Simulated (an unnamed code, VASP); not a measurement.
# TaBr3: VASP beside the unnamed code

One calculation is typed for both programs; each brings its own data sets. How far apart do they land? Of the first pair: The structure shown is the start of the unnamed-code relaxation below; VASP solves that cell, so the two are compared at the walk's first step.

Main program and level: unnamed code; plane waves, with VASP 6.6.1 beside it; LDA.

## 1. The starting structure

The cell holds 8 atoms: 2 Ta and 6 Br. Cell: a = 6.763 Å, b = 6.763 Å, c = 29.859 Å, α = 90.0°, β = 90.0°, γ = 120.0°. Vacuum lies along c. The height across the vacuum is the one that the program set for its solve, not the one typed.

## 2. The unnamed code: relaxation, LDA

The unnamed code runs on its default PAW (the set named soft_2) files.

The two programs are compared at the cell with which this relaxation starts, whose forces are those of its first step.

input.yaml reads:

```yaml
crystal:
  lattice:
    - [6.7625, 0.0, 0.0]
    - [-3.38125, 5.8564967931, 0.0]
    - [0.0, 0.0, 19.0296]
  atoms:
    - { symbol: Ta, position: [0.3333333333, 0.6666666667, 0.5] }
    - { symbol: Ta, position: [0.6666666667, 0.3333333333, 0.5] }
    - { symbol: Br, position: [0.36, 0.0, 0.5796023038] }
    - { symbol: Br, position: [0.0, 0.36, 0.5796023038] }
    - { symbol: Br, position: [0.64, 0.64, 0.5796023038] }
    - { symbol: Br, position: [0.64, 0.0, 0.4203976962] }
    - { symbol: Br, position: [0.0, 0.64, 0.4203976962] }
    - { symbol: Br, position: [0.36, 0.36, 0.4203976962] }
  periodic: [true, true, false]
kpoints:
  mp_grid: { grid: [6, 6, 1] }
hamiltonian:
  xc: lda
scf:
  occupations: { method: fermi_dirac, width: 0.02 }
relax:
  f_tol: 0.01
  max_steps: 80
  cell: {}
```

Launch:

```
$ dft run input.yaml --threads 4 --pin off --max-ram 14745MiB --backend cpu --events-out ev --progress --plain --runs-dir out
```

Numbers of over 12 decimals in the logs are rounded to 6 here.

Output:

```text
Warning: crystal.periodic: the lattice vector that does not repeat stood 0.000° off the slab's normal, 19.030 Å along it as the deck builds it. The run solves the slab on a vector along the normal, 29.859 Å long, with every atom where it was (on the deck's vector they left 16.00 Å outside them, and the widest stretch free of ions among them is 1.51 Å). A fractional position that the run reports is one of the run's ce [...]
crystal.periodic: the lattice vector that does not repeat stood 0.000° off the slab's normal, 19.030 Å along it as the deck builds it. The run solves the slab on a vector along the normal, 29.859 Å long, with every atom where it was (on the deck's vector they left 16.00 Å outside them, and the widest stretch free of ions among them is 1.51 Å). A fractional position that the run reports is one of the run's cell, which [...]
Engine: dft, aarch64-unknown-linux-gnu
Pseudopotentials: kind: paw
Pseudopotential: Ta, paw, valence charge 13, recommended cutoff 420 eV (normal), Ta.paw
Pseudopotential: Br, paw, valence charge 7, recommended cutoff 420 eV (normal), Br.paw
Functional definition: SPW92
  exchange = slater_x
  correlation = pw_c
Crystal: 8 atoms, lattice volume = 1182.560 Å³
Basis set: ecut = 420 eV, 23199 PW (Γ)
Bands: 42, of which v1, the nominal top of the filled ones, is band 34 counted from 1 (33 counted from 0)
Symmetry: 12 space group operations
Space group: P-31m (ITA 162), of the structure as read, at distance tolerance 1.1e-4 Å
k-points: 7 of 36
Non-local potential: Ta, projectors of the file, l = 0: 3, l = 1: 2, l = 2: 2, l = 3: 1
Non-local potential: Br, projectors of the file, l = 0: 2, l = 1: 2, l = 2: 2
PAW form: soft (Blöchl's): semilocal exchange-correlation on the pseudo side does not see the compensation charge
PAW frozen core: Ta, regenerated for the run's functional, and the local potential with it (the file was generated under x = pbe(κ = 0.804, μ = 0.219515), c = pbe(β = 0.066725))
PAW frozen core: Br, regenerated for the run's functional, and the local potential with it (the file was generated under x = pbe(κ = 0.804, μ = 0.219515), c = pbe(β = 0.066725))
PAW one-centre angular grid: Ta, 590 points (default); XC on 64 Gauss nodes
PAW one-centre angular grid: Br, 110 points (default); XC on 64 Gauss nodes
[...]
SCF iter   7: F=-35533.804684 eV  HF=-35533.804684 eV  |F-HF|=1.97e-7  |Δ(HF+E_count)|=   1.49e-6  Δρ=3.42e-6  dr2=1.26e-7  ethr=1.18e-9  ⟨swp⟩=6.1  Hψ=1331  notcnv=0
SCF 5 converged in 7 iterations: F = -35533.804684 eV  dr2 = 1.26e-7
relax step   5: F+E_penalty+E_count = -35533.80468422 eV  Δ(F+E_penalty+E_count) = -1.540e-1 eV  max|allowed force component| = 2.589e-1 eV/Å  Δτ_max = 0.1584 Å  P = -0.800 N/m  Ω = 912.984 Å³  energy of the carried Pulay correction = +1.056e-2 eV  fix = [c, alpha, beta]  reactions: c -0.000 N/m  (7 SCF iters, dr2 threshold 8.00e-7 eV, accepted)
[...]
relax step   6: F+E_penalty+E_count = -35533.85925530 eV  Δ(F+E_penalty+E_count) = -5.457e-2 eV  max|allowed force component| = 6.756e-2 eV/Å  Δτ_max = 0.0779 Å  P = +0.049 N/m  Ω = 902.545 Å³  energy of the carried Pulay correction = +1.102e-2 eV  fix = [c, alpha, beta]  reactions: c +0.000 N/m  (7 SCF iters, dr2 threshold 8.00e-7 eV, accepted)
[...]
relax step   7: F+E_penalty+E_count = -35533.86149231 eV  Δ(F+E_penalty+E_count) = -2.237e-3 eV  max|allowed force component| = 5.748e-3 eV/Å  Δτ_max = 0.0108 Å  P = +0.019 N/m  Ω = 906.074 Å³  energy of the carried Pulay correction = +1.087e-2 eV  fix = [c, alpha, beta]  reactions: c +0.000 N/m  (6 SCF iters, dr2 threshold 2.85e-7 eV, accepted)
[...]
relax step   8: F+E_penalty+E_count = -35533.85353649 eV  Δ(F+E_penalty+E_count) = +7.956e-3 eV  max|allowed force component| = 6.020e-3 eV/Å  Δτ_max = 0.0000 Å  P = +0.006 N/m  Ω = 906.074 Å³  fix = [c, alpha, beta]  reactions: c +0.000 N/m  stress off target by 6.00e-3 N/m on what of the cell is left free  SCF on the basis re-selected at this cell (its energy is not comparable with the rows above)  (7 SCF iters)
basis re-selected at this cell: Δ(F+E_penalty+E_count) = +7.956e-3 eV, ΔP = -0.013 N/m vs the last step (what re-selecting the basis moved, of the pressure what is left beyond the Pulay correction that the steps carried, after the strain that the cell walked since its last selection, with what the two solves' SCF thresholds leave and, on support functions, any second-order correction that the steps lacked; it is no measure of the basis error at this ecutwfc). The dense FFT grid was sized anew with the basis: this SCF ran on 40×40×200 points, the steps before it on 48×48×200, so part of this shift can come from that change (see relax.cell in the input reference). [rest of the remark cut]
SCF converged after 7 iterations
Free energy (F): -35533.853536 eV
Harris-Foulkes:  -35533.853536 eV  (|F-HF|=1.31e-10)
Internal energy: -35533.842178 eV  (E = F + TS)
E sigma→0 (E₀):  -35533.847857 eV
Entropy (-TS):   -0.011359 eV (-1.420 meV/atom)
Fermi energy:    -4.574352 eV
--- Per-component energies (eV) ---
  E_band       = -1373.859720
  E_kinetic    = 1542.721659
  E_local      = -84345.386028  (includes V_loc(G=0)·N_el)
  E_nonlocal   = 472.083421
  E_hartree    = 41152.466326
  E_xc         = -2001.999174
  E_vxc        = -1038.598375  (∫ρ·V_xc dr)
  E_paw        = -29262.816931  (= ΣΔE_a)
  E_vpaw       = -309.612898  (= ΣTr[D̂ρ^β])
  E_aug_tail   = 0.000316  (compensation charges beyond the density's cutoff)
  E_ewald      = 36907.331359
  E_core_change = 1.756873  (= ΣΔE_core)
  E_smearing   = -0.011359  (= −TS)
  E_closure    = 0.000000  (closes the sum)
  Σ components = -35533.853536   (vs F -35533.853536, Δ=0.00e0)
--- Forces (eV/Å), atoms counted from 1 ---
  atom   1  Ta    -0.00000000     0.00000000     0.00000000
  atom   2  Ta     0.00000000    -0.00000000    -0.00000000
  atom   3  Br     0.00231720    -0.00000000     0.00601956
  atom   4  Br    -0.00115860     0.00200676     0.00601956
  atom   5  Br    -0.00115860    -0.00200676     0.00601956
  atom   6  Br    -0.00231720    -0.00000000    -0.00601956
  atom   7  Br     0.00115860    -0.00200676    -0.00601956
  atom   8  Br     0.00115860     0.00200676    -0.00601956
  max |Σ_I F_I| component: 1.39e-17 eV/Å
--- 2D stress c σ (N/m, compression-positive) ---
        0.005999       0.000000      -0.000000
       -0.000000       0.005999      -0.000000
       -0.000000      -0.000000       0.000000
  P = ½ c Tr σ = 0.0060 N/m
--- Relaxed structure (7 steps of the walk, 7 accepted, 1 SCFs on fresh bases) ---
  F+E_penalty+E_count = -35533.85353649 eV   max|allowed force component| = 6.020e-3 eV/Å   (the final SCF, on the basis selected at the relaxed cell)
  cell:  # Å, volume = 906.0737 Å³
    - [5.919396, 0, 0]
    - [-2.959698, 5.126347, 0]
    - [0, 0, 29.859200]
  atoms:
    - { symbol: Ta, position: [0.333333, 0.666667, 0.318656] }
    - { symbol: Ta, position: [0.666667, 0.333333, 0.318656] }
    - { symbol: Br, position: [0.321306, 2.962049732566706e-19, 0.372080] }
    - { symbol: Br, position: [5.551115123125783e-17, 0.321306, 0.372080] }
    - { symbol: Br, position: [0.678694, 0.678694, 0.372080] }
    - { symbol: Br, position: [0.678694, 2.962049732566731e-19, 0.265231] }
    - { symbol: Br, position: [5.551115123125783e-17, 0.678694, 0.265231] }
    - { symbol: Br, position: [0.321306, 0.321306, 0.265231] }
```

Run time: 44 s. Hardware: 4 threads of Arm Neoverse V2, shared host; peak memory 1.6 GiB.

Reading the cycles: dr2 is the Hartree energy of the density residual (eV), the measure of convergence; HF is the Harris–Foulkes estimate of the energy, which meets the free energy F at convergence.

## 3. VASP: single point, LDA, start cell, pair 1

The same cell, functional (in two slightly different forms), mesh and smearing now go to VASP, with its own data sets.

Lines of VASP's logs that name or quote its potential files are left out.

INCAR reads:

```
SYSTEM = TaBr3
PREC = Accurate
ENCUT = 400
EDIFF = 1E-06
NELM = 120
ISMEAR = -1
SIGMA = 0.02
LREAL = .FALSE.
ALGO = Normal
GGA = CA
NBANDS = 40
LASPH = .TRUE.
LORBIT = 11
LWAVE = .FALSE.
LCHARG = .FALSE.
ISIF = 2
LDIPOL = .TRUE.
IDIPOL = 3
DIPOL = 0.5 0.5 0.319
LVHAR = .TRUE.
GGA_COMPAT = .FALSE.
NELMDL = -8
KPAR = 2
```

POSCAR reads:

```
TaBr3
1.0
    6.7625000000      0.0000000000      0.0000000000
   -3.3812500000      5.8564970000      0.0000000000
    0.0000000000      0.0000000000     29.8592000000
Ta Br
2 6
Direct
    0.3333333049      0.6666666097      0.3186555567
    0.6666666951      0.3333333903      0.3186555567
    0.3600000000      0.0000000000      0.3693869896
    0.0000000068      0.3600000137      0.3693869896
    0.6399999932      0.6399999863      0.3693869896
    0.6400000000      0.0000000000      0.2679241239
    0.9999999932      0.6399999863      0.2679241239
    0.3600000068      0.3600000137      0.2679241239
```

KPOINTS reads:

```
Automatic mesh
0
Gamma
6 6 1
0 0 0
```

Potentials, in the order of the species: Ta_pv and Br (LDA family, release 64).

Launch:

```
$ mpirun -np 2 vasp_std
```

Output:

```text
[banner, memory and clock lines left out]
running    2 mpi-ranks, on    1 nodes
 distrk:  each k-point on    1 cores,    2 groups
 distr:  one band on    1 cores,    1 groups

 POSCAR found type information on POSCAR TaBr
 POSCAR found :  2 types and       8 ions
 LDA part: xc-table for (Slater(with rela. corr.)+CA(PZ))
 , standard interpolation
 POSCAR, INCAR and KPOINTS ok, starting setup
 FFT: planning ... GRIDC
 FFT: planning ... GRID_SOFT
 FFT: planning ... GRID
 WAVECAR not read
 entering main loop
       N       E                     dE             d eps       ncg     rms          rms(c)
DAV:   1     0.478525009316E+03    0.47853E+03   -0.20832E+04   680   0.904E+02
DAV:   2     0.596354473245E+02   -0.41889E+03   -0.40990E+03   840   0.190E+02
DAV:   3    -0.400366820418E+02   -0.99672E+02   -0.98481E+02   696   0.888E+01
DAV:   4    -0.441193116102E+02   -0.40826E+01   -0.39746E+01   688   0.224E+01
DAV:   5    -0.442323186875E+02   -0.11301E+00   -0.10915E+00   760   0.298E+00
DAV:   6    -0.442355719509E+02   -0.32533E-02   -0.32315E-02   720   0.481E-01
DAV:   7    -0.442357190636E+02   -0.14711E-03   -0.14663E-03   776   0.869E-02
DAV:   8    -0.442357261445E+02   -0.70809E-05   -0.70718E-05   688   0.155E-02    0.164E+01
DAV:   9    -0.424507164194E+02    0.17850E+01   -0.56757E+00   632   0.106E+01    0.852E+00
DAV:  10    -0.423257022163E+02    0.12501E+00   -0.68401E-01   672   0.341E+00    0.197E+00
DAV:  11    -0.423183901195E+02    0.73121E-02   -0.62677E-02   720   0.978E-01    0.655E-01
DAV:  12    -0.423165366570E+02    0.18535E-02   -0.30648E-03   744   0.254E-01    0.229E-01
DAV:  13    -0.423161734743E+02    0.36318E-03   -0.20123E-03   664   0.220E-01    0.528E-02
DAV:  14    -0.423164430324E+02   -0.26956E-03   -0.28707E-04   656   0.677E-02    0.600E-02
[...]
DAV:  18    -0.423175151399E+02   -0.25881E-03   -0.29119E-05   600   0.120E-02    0.806E-03
DAV:  19    -0.423175943477E+02   -0.79208E-04   -0.37324E-06   624   0.422E-03    0.166E-03
DAV:  20    -0.423176408329E+02   -0.46485E-04   -0.11401E-06   472   0.228E-03    0.186E-03
DAV:  21    -0.423176623331E+02   -0.21500E-04   -0.10248E-06   480   0.220E-03    0.174E-03
DAV:  22    -0.423176733080E+02   -0.10975E-04   -0.34235E-07   416   0.135E-03    0.245E-04
DAV:  23    -0.423176775259E+02   -0.42178E-05   -0.88112E-08   416   0.801E-04    0.326E-04
DAV:  24    -0.423176823561E+02   -0.48302E-05   -0.19270E-07   416   0.839E-04    0.375E-04
DAV:  25    -0.423176828702E+02   -0.51410E-06   -0.18187E-08   360   0.463E-04
   1 F= -.42317683E+02 E0= -.42312008E+02  d E =-.113491E-01
```

Parts of OUTCAR (step 3):

```text
ion  position               nearest neighbor table
   1  0.333  0.667  0.319-   8 2.65   4 2.65   7 2.65   5 2.65   6 2.65   3 2.65
   2  0.667  0.333  0.319-   7 2.65   5 2.65   8 2.65   4 2.65   6 2.65   3 2.65
   3  0.360  0.000  0.369-   2 2.65   1 2.65
   4  0.000  0.360  0.369-   1 2.65   2 2.65
   5  0.640  0.640  0.369-   2 2.65   1 2.65
   6  0.640  0.000  0.268-   1 2.65   2 2.65
   7  1.000  0.640  0.268-   2 2.65   1 2.65
   8  0.360  0.360  0.268-   1 2.65   2 2.65

  LATTYP: Found a hexagonal cell.
 ALAT       =     6.7625000000
 C/A-ratio  =     4.4154085028

 Subroutine GETGRP returns: Found 12 space group operations
 (whereof  6 operations were pure point group operations)

The static configuration has the point symmetry C_3v.
 The point group associated with its full space group is D_3d.

 Found      7 irreducible k-points:

   k-points           NKPTS =      7   k-points in BZ     NKDIM =      7   number of bands    NBANDS=     40

   dimension x,y,z NGX =    48 NGY =   48 NGZ =  196
   dimension x,y,z NGXF=    96 NGYF=   96 NGZF=  392

   ENCUT  =  400.0 eV  29.40 Ry    5.42 a.u.  11.03 11.03 48.69*2*pi/ulx,y,z

   NELECT =      64.0000    total number of electrons

 k-points in reciprocal lattice and weights: Automatic mesh
   0.00000000  0.00000000  0.00000000       0.028
   0.16666667  0.00000000  0.00000000       0.167
   0.33333333  0.00000000  0.00000000       0.167
   0.50000000  0.00000000  0.00000000       0.083
   0.16666667  0.16666667  0.00000000       0.167
   0.33333333  0.16666667  0.00000000       0.333
   0.33333333  0.33333333  0.00000000       0.056

 dipolmoment           0.000000      0.000000     -0.000001 electrons x Angstroem

 average (electrostatic) potential at core
       1 -47.6787       2 -47.6787       3 -76.0266       4 -76.0266       5 -76.0266
       6 -76.0266       7 -76.0266       8 -76.0266

 E-fermi :  -2.8841

 k-point     1 :       0.0000    0.0000    0.0000
  band No.  band energies     occupation
    ...
     29      -6.1708      2.00000
     30      -6.1708      2.00000
     31      -2.9192      1.70549
     32      -2.8861      1.05028
     33      -2.8861      1.05027
     34      -2.8060      0.03960
     35      -2.5326      0.00000
     36      -2.5326      0.00000
     37      -0.6711      0.00000
     38      -0.4668      0.00000
    ...

 k-point     2 :       0.1667    0.0000    0.0000
  band No.  band energies     occupation
    ...
     28      -6.4310      2.00000
     29      -6.3501      2.00000
     30      -6.2274      2.00000
     31      -3.0335      1.99886
     32      -2.9082      1.53829
     33      -2.8506      0.31531
     34      -2.6700      0.00004
     35      -2.5690      0.00000
     36      -2.4450      0.00000
     37      -0.6919      0.00000
    ...

 k-point     3 :       0.3333    0.0000    0.0000
  band No.  band energies     occupation
    ...
     28      -6.5197      2.00000
     29      -6.3025      2.00000
     30      -6.2258      2.00000
     31      -3.1931      2.00000
     32      -3.0835      1.99991
     33      -2.8068      0.04108
     34      -2.6417      0.00001
     35      -2.4485      0.00000
     36      -2.2967      0.00000
     37      -0.8208      0.00000
    ...

  Total      -10.4534108    -10.4534115     -4.6349570      0.0000000      0.0000000      0.0000000
  in kB      -14.1626730    -14.1626740     -6.2796136      0.0000000      0.0000000      0.0000000
  external PRESSURE =     -11.5349868 kB  Pullay stress =       0.0000000 kB

  energy-cutoff  :      400.00
  volume of cell :     1182.56
      direct lattice vectors                 reciprocal lattice vectors
     6.762500000  0.000000000  0.000000000     0.147874307  0.085375268  0.000000000
    -3.381250000  5.856497000  0.000000000     0.000000000  0.170750536  0.000000000
     0.000000000  0.000000000 29.859200000     0.000000000  0.000000000  0.033490515

 POSITION                                       TOTAL-FORCE (eV/Angst)
 -----------------------------------------------------------------------------------
      0.00000      3.90433      9.51480         0.000000      0.000000     -0.000000
      3.38125      1.95217      9.51480         0.000000      0.000000     -0.000000
      2.43450      0.00000     11.02960         0.082159      0.000000     -0.500161
     -1.21725      2.10834     11.02960        -0.041079      0.071152     -0.500161
      2.16400      3.74816     11.02960        -0.041079     -0.071152     -0.500161
      4.32800      0.00000      8.00000        -0.082159      0.000000      0.500161
      4.59850      3.74816      8.00000         0.041079     -0.071152      0.500161
      1.21725      2.10834      8.00000         0.041079      0.071152      0.500161
 -----------------------------------------------------------------------------------
    total drift:                               -0.000000     -0.000000      0.000054

  FREE ENERGIE OF THE ION-ELECTRON SYSTEM (eV)
  ---------------------------------------------------
  free  energy   TOTEN  =       -42.3176828702 eV

  energy  without entropy=      -42.3063337862  energy(sigma->0) =      -42.31200833

 vacuum level on the upper side and lower side of the slab         1.466         1.466

 total charge
# of ion       s       p       d       tot
------------------------------------------
    1        0.260   6.107   2.276   8.644
    2        0.260   6.107   2.276   8.644
    3        1.612   3.211   0.035   4.858
    4        1.612   3.211   0.035   4.858
    5        1.612   3.211   0.035   4.858
    6        1.612   3.211   0.035   4.858
    7        1.612   3.211   0.035   4.858
    8        1.612   3.211   0.035   4.858
--------------------------------------------------
tot         10.192  31.481   4.762  46.435

[... 3 further parts left out ...]
```

(Part 1 of 2 ends here.)

[Lines on the potential files, build, host, timing and source positions are cut from VASP's logs without a mark.]

[Logs are printed without paths, hosts, clocks, repeated set-up lines and the standing remarks that a program may print on its own settings, such as how far it seeks lower states.]

[Hosts, paths, dates, database ids (printed as entryN), source tags and the programs' standing remarks are cut or masked in the printed files.]

[VASP runs that did not converge can be left out without a line of their own.]
